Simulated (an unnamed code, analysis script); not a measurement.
**Fixed-spin-moment curve of FeNi (Tetrataenite)**

Aim: the energy of FeNi (Tetrataenite) as its total moment is fixed at a series of values, and its answer to a field.

Program: the unnamed code. Level of theory: PBE, PAW set soft_1. Results are calculated unless marked as measured.

Most raw output is cut from this account.

## (1) Set-up

The structure is tetragonal, space group P4/mmm (No. 123). Conventional cell: a = 2.533 Å, b = 2.533 Å, c = 3.582 Å, α = 90.00°, β = 90.00°, γ = 90.00°. Fe has 8 Ni at 2.53 Å and 4 Fe at 2.53 Å nearest. Nearest to Ni lie 8 Fe at 2.53 Å and 4 Ni at 2.53 Å. Farther neighbours are not listed.

Structure file:

```cif
data_structure
_symmetry_space_group_name_H-M 'P 1'
_symmetry_Int_Tables_number 1
_cell_length_a 2.5330
_cell_length_b 2.5330
_cell_length_c 3.5820
_cell_angle_alpha 90.000
_cell_angle_beta 90.000
_cell_angle_gamma 90.000
_cell_volume 22.98
loop_
_atom_site_label
_atom_site_type_symbol
_atom_site_fract_x
_atom_site_fract_y
_atom_site_fract_z
_atom_site_occupancy
Fe1 Fe 0.00000 0.00000 0.00000 1
Ni2 Ni 0.50000 0.50000 0.50000 1
```

The cell of this run holds 2 atoms, 2 of them with a starting moment; values «a cell» refer to the cell of the run in question.

## (2) Starting state

The work starts on two spin channels, which tell the size of the moments.

input.yaml reads:

```yaml
crystal:
  lattice:
    - [2.533, 0.0, 0.0]
    - [0.0, 2.533, 0.0]
    - [0.0, 0.0, 3.582]
  atoms:
    - { symbol: Fe, position: [0.0, 0.0, 0.0], spin: 2.8 }
    - { symbol: Ni, position: [0.5, 0.5, 0.5], spin: 1.0 }
magnetization:
  spin_polarized: true
kpoints:
  mp_grid: { grid: [13, 13, 9] }
hamiltonian:
  xc: pbe
  pseudopotentials: { kind: paw, paw: { folder: soft_1 } }
scf:
  occupations: { method: fermi_dirac, width: 0.05 }
  max_iter: 120
  convergence: { dr2_threshold: 1.0e-08 }
  lower_state_search: "off"
output:
  write_density: true
  write_potential: true
  elf: true
  volumetric_format: npy
```

Launch:

```console
$ dft run input.yaml --threads 2 --pin off --max-ram 5120MiB --backend cpu --events-out ev --progress --plain --runs-dir out
```

Elapsed: 26 s, on 2 threads of Intel Xeon at 2.50GHz (Skylake/Cascade Lake), shared host; peak memory 0.4 GiB.

Spin moment in the atom's sphere by atom:

```tsv
atom	spin moment in the atom's sphere (μB)
Fe1	2.68
Ni2	0.68
```

Tables count atoms from 1; parts of the log count from 0.

The run ends ferromagnetic, with a net moment of 3.26 μB a cell. Only this order was typed.

Spin density in the ac plane at fractional y = 0.000, with atoms of Fe within 0.2 Å of it.

Ten even steps from '0' (0.0 e/Å³) to '9' (5.9 e/Å³):
```
8631000000136
4310000000013
1100000000001
0000000000000
0000000000000
0000000000000
0000000000000
0000000000000
0000000000000
0000000000000
0000000000000
0000000000000
0000000000000
0000000000000
1100000000001
4310000000013
8631000000136
9741000000147
```
Columns run along a (2.5 Å), rows up along c (3.6 Å). Atoms in or near the plane, at fractional coordinates: Fe at (0.00, 0.00).

Valence density in the ac plane at fractional y = 0.000, with atoms of Fe within 0.2 Å of it. It is the smooth field of the valence electrons, not physical close to the nuclei.

Ten steps, logarithmic in the rise over the least value, from '_' (0 e/Å³) to '@' (32 e/Å³):
```
@@@@##++::..____..::++##@@
%%##**--....____....--**##
++++--::..________..::--++
::::....____________....::
....____________________..
__________________________
__________________________
__________________________
__________________________
__________________________
__________________________
__________________________
....____________________..
::::....____________....::
++++--::..________..::--++
%%##**--....____....--**##
@@@@##++::..____..::++##@@
@@@@%%++::..____..::++%%@@
```
Columns run along a (2.5 Å), rows up along c (3.6 Å). Atoms in or near the plane, at fractional coordinates: Fe at (0.00, 0.00).

ELF in the ac plane at fractional y = 0.000, with atoms of Fe within 0.2 Å of it. It is the smooth field of the valence electrons, not physical close to the nuclei.

Ten even steps from '_' (0.13) to '@' (0.93):
```
@@%%++--..__....__..--++%%
**++--::..__....__..::--++
--::....__..::::..__....::
..________::::::::________
________..::----::..______
____....::::::::::::....__
......::::::::::::::::....
......::::........::::....
..........................
......::::........::::....
......::::::::::::::::....
____....::::::::::::....__
________..::----::..______
..________::::::::________
--::....__..::::..__....::
**++--::..__....__..::--++
@@%%++--..__....__..--++%%
@@@@**--..__....__..--**@@
```
Columns run along a (2.5 Å), rows up along c (3.6 Å). Atoms in or near the plane, at fractional coordinates: Fe at (0.00, 0.00).

## (3) Denser mesh

Levels at the Fermi energy are partly filled, so moments and energy differences can hang on the k-mesh, and the state is solved again on a denser one.

input.yaml, the sections that differ from step 2:

```yaml
crystal:
  lattice:
    - [2.533, 0.0, 0.0]
    - [0.0, 2.533, 0.0]
    - [0.0, 0.0, 3.582]
  atoms:
    - { symbol: Fe, position: [0.0, 0.0, 0.0], spin: 2.68 }
    - { symbol: Ni, position: [0.5, 0.5, 0.5], spin: 0.68 }
kpoints:
  mp_grid: { grid: [15, 15, 11] }
basis:
  ecutwfc: 420.0
checkpoint:
  read: start
  write: ck
  compress: false
  write_wavefunctions: false
  write_every: 100000
# magnetization, hamiltonian, scf: as in step 2
# output: removed
```

Wall time 21 s (2 threads); peak memory 0.44 GiB.

Spin moment in the atom's sphere by atom:

```tsv
atom	spin moment in the atom's sphere (μB)
Fe1	2.69
Ni2	0.69
```

The run ends ferromagnetic, with a net moment of 3.29 μB a cell, against 3.26 μB on the first mesh.

## (4) The non-magnetic reference

The state without spin is the zero of E(M).

input.yaml, the sections that differ from step 3:

```yaml
crystal:
  lattice:
    - [2.533, 0.0, 0.0]
    - [0.0, 2.533, 0.0]
    - [0.0, 0.0, 3.582]
  atoms:
    - { symbol: Fe, position: [0.0, 0.0, 0.0] }
    - { symbol: Ni, position: [0.5, 0.5, 0.5] }
scf:
  occupations: { method: fermi_dirac, width: 0.05 }
  max_iter: 120
  convergence: { dr2_threshold: 1.0e-08 }
# kpoints, hamiltonian, basis: as in step 3
# magnetization: removed
# checkpoint: removed
```

Launch:

```console
$ dft run input.yaml --threads 1 --pin off --max-ram 2560MiB --backend cpu --events-out ev --progress --plain --runs-dir out
```

Run time: 11 s. Hardware: 1 thread; peak memory 0.38 GiB.

The free collinear run lies 657 meV below it.

## (5) Without spin, levels printed

input.yaml, as its differences from that of step 4:

```diff
@@ -19 +19,3 @@
   ecutwfc: 420.0
+output:
+  eigenvalues: true
```

The job ended after 12 s (1 thread; peak memory 0.38 GiB).

## (6) Total moment fixed at 0.474 μB

Two Fermi levels, one a spin, hold the total moment exactly, which reaches states that a free run would leave.

input.yaml, the sections that differ from step 5:

```yaml
crystal:
  lattice:
    - [2.533, 0.0, 0.0]
    - [0.0, 2.533, 0.0]
    - [0.0, 0.0, 3.582]
  atoms:
    - { symbol: Fe, position: [0.0, 0.0, 0.0], spin: 0.3493 }
    - { symbol: Ni, position: [0.5, 0.5, 0.5], spin: 0.1247 }
magnetization:
  spin_polarized: true
  initial_magnetization: 0.474
  spin_locking: { lock_magnetization: hard }
scf:
  occupations: { method: fermi_dirac, width: 0.05 }
  max_iter: 120
  convergence: { dr2_threshold: 1.0e-08 }
  lower_state_search: "off"
# kpoints, hamiltonian, basis: as in step 5
# output: removed
```

It took 49 s on 1 thread; peak memory 0.43 GiB.

The energy is -54.6 meV from the state without spin, and the largest site carries 0.864 μB, while atom no. 2 (Ni) stands against the total with -0.38 μB.

## (7) Total moment fixed at 0.949 μB

input.yaml, the sections that differ from step 6:

```yaml
crystal:
  lattice:
    - [2.533, 0.0, 0.0]
    - [0.0, 2.533, 0.0]
    - [0.0, 0.0, 3.582]
  atoms:
    - { symbol: Fe, position: [0.0, 0.0, 0.0], spin: 0.6993 }
    - { symbol: Ni, position: [0.5, 0.5, 0.5], spin: 0.2497 }
magnetization:
  spin_polarized: true
  initial_magnetization: 0.949
  spin_locking: { lock_magnetization: hard }
# kpoints, hamiltonian, scf, basis: as in step 6
```

It took 47 s on 1 thread; peak memory 0.43 GiB.

The energy is -134 meV from the state without spin, and the largest site carries 1.24 μB, while atom no. 2 (Ni) stands against the total with -0.27 μB.

## (8) Total moment fixed at 2.372 μB

input.yaml, the sections that differ from step 7:

```yaml
crystal:
  lattice:
    - [2.533, 0.0, 0.0]
    - [0.0, 2.533, 0.0]
    - [0.0, 0.0, 3.582]
  atoms:
    - { symbol: Fe, position: [0.0, 0.0, 0.0], spin: 1.7478 }
    - { symbol: Ni, position: [0.5, 0.5, 0.5], spin: 0.6242 }
magnetization:
  spin_polarized: true
  initial_magnetization: 2.372
  spin_locking: { lock_magnetization: hard }
# kpoints, hamiltonian, scf, basis: as in step 7
```

Run time: 42 s. Hardware: 1 thread; peak memory 0.43 GiB.

The energy is -471 meV from the state without spin, and the largest site carries 2.12 μB.

## (9) Total moment fixed at 4.27 μB

input.yaml, the sections that differ from step 8:

```yaml
crystal:
  lattice:
    - [2.533, 0.0, 0.0]
    - [0.0, 2.533, 0.0]
    - [0.0, 0.0, 3.582]
  atoms:
    - { symbol: Fe, position: [0.0, 0.0, 0.0], spin: 3.1463 }
    - { symbol: Ni, position: [0.5, 0.5, 0.5], spin: 1.1237 }
magnetization:
  spin_polarized: true
  initial_magnetization: 4.27
  spin_locking: { lock_magnetization: hard }
# kpoints, hamiltonian, scf, basis: as in step 8
```

Run time: 32 s. Hardware: 1 thread; peak memory 0.44 GiB.

The energy is -240 meV from the state without spin, and the largest site carries 3.13 μB.

5 more runs differ from these in the same keys alone and are tabled below.

## (10) No field, tight threshold

A field gives a second route to the same curve. A thousand tesla shift each spin by 58 meV, and the threshold is tightened so that small induced moments are resolved.

input.yaml, the sections that differ from step 9:

```yaml
crystal:
  lattice:
    - [2.533, 0.0, 0.0]
    - [0.0, 2.533, 0.0]
    - [0.0, 0.0, 3.582]
  atoms:
    - { symbol: Fe, position: [0.0, 0.0, 0.0], spin: 2.69 }
    - { symbol: Ni, position: [0.5, 0.5, 0.5], spin: 0.69 }
magnetization:
  spin_polarized: true
scf:
  occupations: { method: fermi_dirac, width: 0.05 }
  max_iter: 120
  convergence: { dr2_threshold: 1.0e-10 }
  lower_state_search: "off"
# kpoints, hamiltonian, basis: as in step 9
```

Wall time 50 s (1 thread); peak memory 0.43 GiB.

The net moment is 3.29 μB a cell.

## (11) Field of 1500 T

input.yaml, as its differences from that of step 10:

```diff
@@ -10,2 +10,3 @@
   spin_polarized: true
+  magnetic_field: 1500.0
 kpoints:
```

The job ended after 50 s (1 thread; peak memory 0.43 GiB).

The net moment is 3.38 μB a cell.

2 more runs differ from these in the same keys alone and are tabled below.

## (12) Side runs that gave no result

| changed | outcome |
| --- | --- |
| magnetization; hamiltonian.pseudopotentials | refused or stopped by the program |

## (13) Analysis

Energy less the state without spin against total moment:

```tsv
total moment (μB/cell)	energy less the state without spin (meV/cell)
0.00	0
0.47	-54.6
0.95	-134
1.42	-230
1.90	-343
2.37	-471
2.85	-596
3.32	-656
3.80	-549
4.27	-240
```

The field that holds a moment is half the difference of the two Fermi levels over μB.

Table of field that holds the moment by total moment:

```tsv
total moment (μB/cell)	field that holds the moment (T)
0.47	-2530
0.95	-3200
1.42	-3791
1.90	-4425
2.37	-4848
2.85	-3758
3.32	661
3.80	7250
4.27	14614
```

Site moments:

```tsv
total (μB)	Fe no. 1 (μB)	Ni no. 2 (μB)
0.474	0.8636	-0.3792
0.949	1.244	-0.2674
1.423	1.563	-0.0942
1.898	1.846	0.1198
2.372	2.117	0.3448
2.847	2.405	0.5464
3.321	2.706	0.7024
3.796	2.917	0.9119
4.27	3.128	1.092
```

Total moment against field:

```tsv
field (T)	total moment (μB/cell)
0	3.28
300	3.30
600	3.32
1500	3.38
```

The curve is far from quadratic already at the first moment, so no Stoner or Landau analysis is made.

## (14) What came out

- state of the free run: ferromagnetic
- net moment of the free run: 3.29 μB
- energy of the free run from the state without spin: -657 meV a cell
- lowest of the fixed moments tried: M = 3.321 μB, -656 meV
- dM/dB between 0 and 300 T: 0.0510 μB a cell per 1000 T

In words: At this level the system is magnetic: the free run keeps 2.69 μB on the largest site. No other order was typed. Among the fixed moments, E(M) falls 656 meV below the state without spin and is lowest near 3.321 μB on this grid. The field acts on spins alone. The 13 fixed-moment and field runs took 9.6 min of wall time, added up. Energies are free energies at a smearing of 0.05 eV, and with partly filled levels differences shift, at times strongly, as the smearing goes to zero. In doubt: the program's search for lower states was switched off, so a lower magnetic state than those reached may exist.

[Logs and program files are shortened in this print: banners, set-up blocks, solver, clock and traceback lines can be left out without a mark of their own.]

[Logs are printed without paths, hosts, clocks, repeated set-up lines and the standing remarks that a program may print on its own settings, such as how far it seeks lower states.]

[Hosts, paths, dates, database ids (printed as entryN), source tags and the programs' standing remarks are cut or masked in the printed files.]
